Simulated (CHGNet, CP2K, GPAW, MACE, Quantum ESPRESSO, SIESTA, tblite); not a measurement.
# CP2K runs on Nb(100)/C(110) interface (80 atoms)

Wanted: CP2K inputs and outputs for Nb(100)/C(110) interface (80 atoms), checked against a plane-wave reference.

Calculated with CP2K 2026.2; the method is named at each step.

### 1. Starting point

The cell holds 80 atoms: 20 Nb and 60 C. Its edges and angles: a = 7.134 Å, b = 7.567 Å, c = 24.460 Å, α = 90.0°, β = 90.0°, γ = 90.0°. Bcc Nb(100), 4 repeat layers, 5 surface cells, strained -3.32 and +2.54 %; diamond-structure C(110), 5 layers, 6 cells, -0.00 and -0.00 %; outer planes 2.45 Å apart, 12 Å of vacuum above; not relaxed, displaced by a Gaussian of 0.02 Å. Then every atom was moved at random, 0.02 Å r.m.s. a Cartesian component. Regions: Nb, 20 atoms (20 Nb); C, 60 atoms (60 C). Vacuum lies along c.

The yardstick, on the same geometry:

```
method                 : Kohn-Sham DFT, PBE, SSSP efficiency 1.3.0 pseudopotentials, plane waves (Quantum ESPRESSO 7.5); sssp-pbe-1.3.0-efficiency, cutoffs 45/360 Ry, Γ point
r.m.s. force component : 1.838 eV/Å
longest force          : 6.633 eV/Å
time                   : 4.8 min on 4 MPI ranks of Arm Neoverse V1, shared host
CPU time               : 19 min
```

### 2. PBE, DZVP-MOLOPT-SR, 600/50 Ry, diagonalisation

Method: Kohn-Sham DFT, PBE, GTH-PBE pseudopotentials, Gaussian and plane waves, DZVP-MOLOPT-SR-GTH, diagonalisation.

Input file input.inp:

```
&GLOBAL
  PROJECT cell
  RUN_TYPE ENERGY_FORCE
  PRINT_LEVEL LOW
&END GLOBAL
&FORCE_EVAL
  METHOD QS
  &DFT
    BASIS_SET_FILE_NAME BASIS_MOLOPT
    POTENTIAL_FILE_NAME GTH_POTENTIALS
    &MGRID
      CUTOFF 600
      REL_CUTOFF 50
      NGRIDS 5
    &END MGRID
    &QS
      EPS_DEFAULT 1.0E-12
    &END QS
    &SCF
      SCF_GUESS ATOMIC
      EPS_SCF 5.0E-06
      MAX_SCF 200
      ADDED_MOS 45
      &DIAGONALIZATION
        ALGORITHM STANDARD
      &END DIAGONALIZATION
      &SMEAR ON
        METHOD FERMI_DIRAC
        ELECTRONIC_TEMPERATURE [K] 580
      &END SMEAR
      &MIXING
        METHOD BROYDEN_MIXING
        ALPHA 0.2
        NBROYDEN 12
        BETA 0.05
      &END MIXING
      &PRINT
        &RESTART OFF
        &END RESTART
      &END PRINT
    &END SCF
    &XC
      &XC_FUNCTIONAL PBE
      &END XC_FUNCTIONAL
    &END XC
    &PRINT
      &MULLIKEN ON
      &END MULLIKEN
      &HIRSHFELD ON
        SHAPE_FUNCTION DENSITY
      &END HIRSHFELD
      &MO ON
        EIGENVALUES T
        OCCUPATION_NUMBERS T
        MO_INDEX_RANGE 239 262
        &EACH
          QS_SCF 0
        &END EACH
        ADD_LAST NUMERIC
      &END MO
    &END PRINT
  &END DFT
  &SUBSYS
    &CELL
      A 7.13400 0.00000 0.00000
      B 0.00000 7.56670 0.00000
      C 0.00000 0.00000 24.45984
    &END CELL
    &TOPOLOGY
      COORD_FILE_NAME structure.xyz
      COORD_FILE_FORMAT XYZ
    &END TOPOLOGY
    &KIND Nb
      BASIS_SET DZVP-MOLOPT-SR-GTH-q13
      POTENTIAL GTH-PBE-q13
    &END KIND
    &KIND C
      BASIS_SET DZVP-MOLOPT-SR-GTH-q4
      POTENTIAL GTH-PBE-q4
    &END KIND
  &END SUBSYS
  &PRINT
    &FORCES ON
    &END FORCES
  &END PRINT
&END FORCE_EVAL
```

Input file structure.xyz:

```xyz
80

Nb 4.24609 6.01174 6.00807
Nb 6.42310 5.28723 7.67648
Nb 4.25408 6.04912 9.27199
Nb 3.53404 3.77488 10.92279
Nb 1.41424 4.53351 6.01859
Nb 3.61701 3.79228 7.59625
Nb 1.42709 4.51149 9.32067
Nb 0.73530 2.26713 10.99005
Nb 5.75443 3.05997 5.98752
Nb 0.71347 2.26433 7.62438
Nb 5.71348 3.00617 9.28814
Nb 4.97190 0.74895 10.93795
Nb 2.86701 1.47634 6.00073
Nb 4.95578 0.75274 7.67061
Nb 2.89676 1.55359 9.28593
Nb 2.10660 6.83863 10.96510
Nb 0.05072 7.55089 5.98508
Nb 2.12857 6.83031 7.66351
Nb 7.12565 0.01960 9.33828
Nb 6.39463 5.26726 10.97366
C 6.26593 1.81094 13.45316
C 3.65197 0.59051 13.41133
C 4.47880 0.56387 14.67419
C 5.38952 1.79883 14.70892
C 6.27014 1.84226 15.96053
C 3.62158 0.58248 15.94586
C 4.49513 0.54616 17.16518
C 5.38446 1.79762 17.16543
C 6.33157 1.83265 18.48895
C 3.58755 0.52937 18.40725
C 6.26972 4.33292 13.43848
C 3.61630 3.14056 13.41206
C 4.47873 3.05604 14.67835
C 5.44110 4.37703 14.64900
C 6.25873 4.37590 15.92433
C 3.65625 3.13912 15.98964
C 4.50355 3.09924 17.22437
C 5.34579 4.38127 17.16102
C 6.25416 4.35267 18.43685
C 3.59097 3.09001 18.49311
C 2.62488 1.82910 13.44264
C 0.04644 0.54889 13.38100
C 0.89025 0.59936 14.65903
C 1.84778 1.79679 14.68495
C 2.72048 1.77764 15.95736
C 0.04116 0.53307 15.93999
C 0.95267 0.59686 17.23685
C 1.81282 1.81624 17.21092
C 2.69965 1.83356 18.45324
C 0.01569 0.57916 18.39404
C 6.25588 6.88850 13.37880
C 3.65753 5.61676 13.40644
C 4.53366 5.59111 14.68740
C 5.42170 6.84408 14.66123
C 6.23262 6.84453 15.89865
C 3.63370 5.60927 15.93852
[... 20 atom lines left out ...]
C 0.93998 5.58854 17.14415
C 1.84578 6.88668 17.22168
C 2.67732 6.90840 18.40212
C 0.04081 5.60602 18.44688
```

Launch:

```bash
> OMP_NUM_THREADS=1 mpirun -np 4 cp2k.psmp -i input.inp > output.txt
```

Numbers of over 12 decimals in the logs are rounded to 6 here.

The program printed:

```text
CP2K| version string:                                       CP2K version 2026.2
 CP2K| Input file name                                                 input.inp
 GLOBAL| Basis set file name                                        BASIS_MOLOPT
 GLOBAL| Potential file name                                      GTH_POTENTIALS
 GLOBAL| Run type                                                   ENERGY_FORCE
 GLOBAL| Total number of message passing processes                             4
 GLOBAL| Number of threads for this process                                    1
 TOTAL NUMBERS AND MAXIMUM NUMBERS
  Total number of            - Atomic kinds:                                   2
                             - Atoms:                                         80
                             - Shell sets:                                    80
                             - Shells:                                       460
                             - Primitive Cartesian functions:                440
                             - Cartesian basis functions:                   1460
                             - Spherical basis functions:                   1300
  Maximum angular momentum of- Orbital basis functions:                        3
                             - Local part of the GTH pseudopotential:          2
                             - Non-local part of the GTH pseudopotential:      4
 SCF PARAMETERS         Density guess:                                    ATOMIC
                        max_scf:                                             200
                        eps_scf:                                        5.00E-06
                        added MOs                                        45    0
                        Mixing method:                            BROYDEN_MIXING
                                                charge density mixing in g-space
                        Smear method:                                FERMI_DIRAC
                        Electronic temperature [K]:                        580.0
                        Electronic temperature [a.u.]:                  1.84E-03
                        Accuracy threshold:                             1.00E-10
 Extrapolation method: initial_guess
 Number of electrons:                                                        500
 Number of occupied orbitals:                                                250
 Number of molecular orbitals:                                               295
 Number of orbital functions:                                               1300
 Number of independent orbital functions:                                   1300
 SCF WAVEFUNCTION OPTIMIZATION
  Step     Update method    Convergence         Total energy    Change
     1 NoMix/Diag. 0.20E+00     0.91868434     -1486.5128901342 -1.49E+03
     2 Broy./Diag. 0.20E+00    10.86538285     -1492.5996130877 -6.09E+00
     3 Broy./Diag. 0.20E+00    10.52049619     -1322.7194307861  1.70E+02
     4 Broy./Diag. 0.20E+00     1.25795468     -1491.4389685225 -1.69E+02
[...]
42 Broy./Diag. 0.20E+00     0.00000549     -1481.4530605748  3.78E-06
    43 Broy./Diag. 0.20E+00     0.00000476     -1481.4530316722  2.89E-05
  *** SCF run converged in    43 steps ***
  Electronic density on regular grids:       -500.0000000000        0.0000000000
  Core density on regular grids:              499.9999999996       -0.0000000004
  Total charge density on r-space grids:       -0.0000000004
  Total charge density g-space grids:          -0.0000000004
  Overlap energy of the core charge distribution:               9.86624e-07
  Self energy of the core charge distribution:              -2872.883946
  Core Hamiltonian energy:                                    714.766739
  Hartree energy:                                             918.124309
  Exchange-correlation energy:                               -241.441215
  Electronic entropic energy:                                  -0.018920
  Fermi energy:                                                 0.176675
  Total energy:                                             -1481.453032
  Total energy (extrapolated to T->0):                      -1481.443572
 MO| EIGENVALUES AND OCCUPATION NUMBERS
 MO|
 MO|  Index      Eigenvalue [a.u.]        Eigenvalue [eV]             Occupation
 MO|    239               0.164682               4.481232               1.997085
 MO|    240               0.164740               4.482793               1.996992
 MO|    241               0.166246               4.523793               1.993182
[...]
MO|    261               0.192827               5.247080               0.000303
 MO|    262               0.194765               5.299832               0.000106
 MO| Sum:                                                             500.000000
 MO| E(Fermi):            0.176675 a.u.          4.807577 eV
 !-----------------------------------------------------------------------------!
                     Mulliken Population Analysis
 #  Atom  Element  Kind  Atomic population                           Net charge
       1     Nb       1         12.988992                              0.011008
       2     Nb       1         13.013953                             -0.013953
       3     Nb       1         13.063274                             -0.063274
[...]
79     C        2          3.982594                              0.017406
      80     C        2          3.983831                              0.016169
 # Total charge                            500.000000                  0.000000
 !-----------------------------------------------------------------------------!
 !-----------------------------------------------------------------------------!
                           Hirshfeld Charges
  #Atom  Element  Kind  Ref Charge     Population                    Net charge
      1       Nb     1      13.000         12.941                         0.059
      2       Nb     1      13.000         13.044                        -0.044
      3       Nb     1      13.000         13.046                        -0.046
[...]
79       C      2       4.000          4.014                        -0.014
     80       C      2       4.000          4.012                        -0.012
  Total Charge                                                            0.001
 !-----------------------------------------------------------------------------!
 ENERGY| Total FORCE_EVAL ( QS ) energy [hartree]          -1481.453024
 FORCES| Atomic forces [hartree/bohr]
 FORCES|   Atom     x               y               z               |f|
 FORCES|      1  3.75829643E-03 -9.40604299E-04 -9.91548036E-03   1.06454816E-02
 FORCES|      2  8.09880405E-04  7.87122013E-03 -7.19541205E-03   1.06951376E-02
 FORCES|      3 -4.19529272E-05  4.77748875E-03  5.29047613E-03   7.12848486E-03
[...]
FORCES|     79  1.26973486E-01 -2.52312760E-02  2.54358866E-02   1.31931299E-01
 FORCES|     80 -9.38031609E-02  7.76057697E-03 -1.74647697E-02   9.57302342E-02
 FORCES| Sum     9.79654086E-05 -2.83180444E-05 -8.64719605E-06
 FORCES| Total atomic force                                       1.02342107E-04
```

Banners, paths, timers and routine set-up lines are dropped from the logs unmarked, and long logs keep their key lines alone; longer cuts are marked.

Numbers from this run, and their distance from the reference:

| Quantity | Value |
| --- | --- |
| r.m.s. force component | 1.886 eV/Å |
| r.m.s. difference of force components | 59.92 meV/Å |
| longest difference of force vectors | 240.8 meV/Å |
| force difference over r.m.s. force | 3.26 % |
| slope of forces against the reference's | 1.026 |
| correlation of force components | 0.9998 |

Length of the force difference by element (eV/Å):

```tsv
element	atoms	mean	most
C	60	0.11	0.24
Nb	20	0.025	0.056
```

A closer look about C32, picked at random: 12 atoms, nearest first, numbered in the order of the input, with positions taken from that point.

```tsv
atom	x	y	z	distance (Å)	bonds	Hirshfeld charge (e)	Fx	Fy	Fz (eV/Å)
C32	0.00	0.00	0.00	0.00	3	-0.09	-3.62	-0.82	-0.41
C61	-0.93	1.21	-0.01	1.52	3	-0.06	4.86	-0.48	-0.09
C33	0.86	-0.08	1.27	1.53	4	0.01	1.85	0.77	-0.64
C41	-0.99	-1.31	0.03	1.64	3	-0.04	5.23	-0.63	-1.21
C64	-1.75	1.15	1.29	2.46	4	0.01	-1.90	1.86	-2.68
C52	0.04	2.48	-0.01	2.48	3	-0.02	-4.63	0.01	0.75
C34	1.82	1.24	1.24	2.53	4	0.00	-2.65	-1.09	0.11
C22	0.04	-2.55	0.00	2.55	3	-0.08	-4.13	0.19	-1.06
C44	-1.77	-1.34	1.27	2.56	4	-0.01	-2.34	1.27	0.01
Nb4	-0.08	0.63	-2.49	2.57	0	0.16	-0.09	0.16	3.88
C24	1.77	-1.34	1.30	2.57	4	0.00	-1.26	0.78	-1.75
C36	0.04	0.00	2.58	2.58	4	0.00	-1.44	-3.45	-1.72
```

Forces lie 3.3 % from the reference's.

The difference per atom is largest on C (0.11 eV/Å on average, against 0.025 on Nb).

### 3. PBE, DZVP-MOLOPT-SR, 300/50 Ry, diagonalisation

Method: Kohn-Sham DFT, PBE, GTH-PBE pseudopotentials, Gaussian and plane waves, DZVP-MOLOPT-SR-GTH, diagonalisation.

input.inp, as its differences from that of step 2:

```diff
@@ -11,5 +11,4 @@
     &MGRID
-      CUTOFF 600
+      CUTOFF 300
       REL_CUTOFF 50
-      NGRIDS 5
     &END MGRID
```

structure.xyz is that of step 2.

Launch:

```bash
> OMP_NUM_THREADS=2 cp2k.psmp -i input.inp > output.txt
```

The program printed:

```text
CP2K| version string:                                       CP2K version 2026.2
 CP2K| Input file name                                                 input.inp
 GLOBAL| Basis set file name                                        BASIS_MOLOPT
 GLOBAL| Potential file name                                      GTH_POTENTIALS
 GLOBAL| Run type                                                   ENERGY_FORCE
 GLOBAL| Total number of message passing processes                             1
 GLOBAL| Number of threads for this process                                    2
 TOTAL NUMBERS AND MAXIMUM NUMBERS
  Total number of            - Atomic kinds:                                   2
                             - Atoms:                                         80
[... lines left out ...]
                        Smear method:                                FERMI_DIRAC
[... lines left out ...]
 Number of electrons:                                                        500
[... lines left out ...]
  Step     Update method    Convergence         Total energy    Change
[... lines left out ...]
  *** SCF run converged in    43 steps ***
[... lines left out ...]
  Fermi energy:                                                 0.176675
  Total energy:                                             -1481.452966
  Total energy (extrapolated to T->0):                      -1481.443507
[... lines left out ...]
 MO| E(Fermi):            0.176675 a.u.          4.807579 eV
[... lines left out ...]
       2     Nb       1         13.013946                             -0.013946
       3     Nb       1         13.063287                             -0.063287
[...]
79     C        2          3.982531                              0.017469
      80     C        2          3.983853                              0.016147
 # Total charge                            500.000000                  0.000000
 !-----------------------------------------------------------------------------!
 !-----------------------------------------------------------------------------!
                           Hirshfeld Charges
  #Atom  Element  Kind  Ref Charge     Population                    Net charge
      1       Nb     1      13.000         12.941                         0.059
      2       Nb     1      13.000         13.044                        -0.044
      3       Nb     1      13.000         13.046                        -0.046
[...]
79       C      2       4.000          4.014                        -0.014
     80       C      2       4.000          4.012                        -0.012
  Total Charge                                                            0.001
 !-----------------------------------------------------------------------------!
 ENERGY| Total FORCE_EVAL ( QS ) energy [hartree]          -1481.452958
 FORCES| Atomic forces [hartree/bohr]
 FORCES|   Atom     x               y               z               |f|
 FORCES|      1  3.76947619E-03 -9.35219547E-04 -9.90650722E-03   1.06406049E-02
 FORCES|      2  8.14475111E-04  7.87442621E-03 -7.20767296E-03   1.07060967E-02
 FORCES|      3 -1.87158779E-05  4.78178987E-03  5.28613295E-03   7.12804785E-03
[...]
FORCES|     79  1.26718611E-01 -2.53428623E-02  2.55687343E-02   1.31733167E-01
 FORCES|     80 -9.39486460E-02  7.34953954E-03 -1.75441833E-02   9.58549017E-02
 FORCES| Sum    -4.38300298E-04 -3.59382061E-03 -5.74043242E-04
 FORCES| Total atomic force                                       3.66567584E-03
```

Compared with the plane-wave run:

```
r.m.s. force component                          : 1.886 eV/Å
r.m.s. difference of force components           : 61.88 meV/Å
longest difference of force vectors             : 243.5 meV/Å
force difference over r.m.s. force              : 3.366 %
slope of forces against the reference's         : 1.026
correlation of force components                 : 0.9998
energy less the same-level run's                : 0.0223 meV/atom
r.m.s. force difference from the same-level run : 11.14 meV/Å
```

This is a coarse setting, run to see what it loses.

Against the first run (3.3 %), the force difference from the reference is 3.4 %: the change moves forces by 11 meV/Å r.m.s., so most of the difference comes from elsewhere.

The difference per atom is largest on C (0.11 eV/Å on average, against 0.025 on Nb).

### 4. Side by side

Differences are against the plane-wave reference, forces as r.m.s. over components; share is that over the reference's r.m.s. force, slope the least-squares factor from reference forces to these. Total energies of different programs have different zeros and aren't compared.

```tsv
run	Δ force, r.m.s. (meV/Å)	share (%)	slope	cores	CPU time	memory (GiB)
reference	-	-	-	4	19 min	2.7
CP2K PBE, DZVP-MOLOPT-SR, 600/50 Ry, diagonalisation	59.9	3.26	1.026	4	-	-
CP2K PBE, DZVP-MOLOPT-SR, 300/50 Ry, diagonalisation (coarse)	61.9	3.37	1.026	2	-	-
```

Rows marked coarse were listed beforehand as settings not expected to be converged; some can still land near the reference.

CPU time is summed over cores on a shared host, where runs went side by side, so it is rough. Memory under MPI is the largest rank's times the ranks.

Within one program, basis, potentials and functional, energies share a zero. Each run against its twin at the usual cutoff or grid and solver:

```tsv
run	twin	Δ energy (meV/atom)	Δ force, r.m.s. (meV/Å)
CP2K PBE, DZVP-MOLOPT-SR, 300/50 Ry, diagonalisation	DZVP-MOLOPT-SR, 600/50 Ry, diagonalisation	0.0223	11.1
```

A second geometry, displaced anew (every atom was moved at random, 0.04 Å r.m.s. a Cartesian component), gives an energy difference that all programs can be tested on. The reference puts it at 39.27 meV/atom.

```tsv
run	energy less the first geometry's (meV/atom)	error (meV/atom)	force share at the second geometry (%)
CP2K PBE, DZVP-MOLOPT-SR, 600/50 Ry, diagonalisation	39.86	0.589	2.32
CP2K PBE, DZVP-MOLOPT-SR, 300/50 Ry, diagonalisation	39.83	0.556	2.35
```

### 5. Summary of results

```json
{
  "nearest in forces": "CP2K PBE, DZVP-MOLOPT-SR, 600/50 Ry, diagonalisation, 3.3 %"
}
```

The PBE run in local orbitals, coarse settings apart, differs by 3.3 % (CP2K PBE, DZVP-MOLOPT-SR, 600/50 Ry, diagonalisation); basis, grid and potentials can all enter. Runs with settings chosen to be coarse differ by 3.4 % (CP2K PBE, DZVP-MOLOPT-SR, 300/50 Ry, diagonalisation), their programs' other errors included. All runs miss the energy difference between the two geometries, 39.3 meV/atom in the reference, by about 0.56 meV/atom. The host structure and its lattice constant were typed by rule, without a check against the phase diagram. The electronic-structure runs sample only Γ, in a cell whose shortest periodic width is 7 Å, which is coarse for a cell with partly filled levels.

[Also dropped from logs without a mark: logging warnings of Python, and SIESTA's first energy breakdown and zero terms.]

[Logs are printed without paths, hosts, clocks, repeated set-up lines and the standing remarks that a program may print on its own settings, such as how far it seeks lower states.]

[Hosts, paths, dates, database ids (printed as entryN), source tags and the programs' standing remarks are cut or masked in the printed files.]
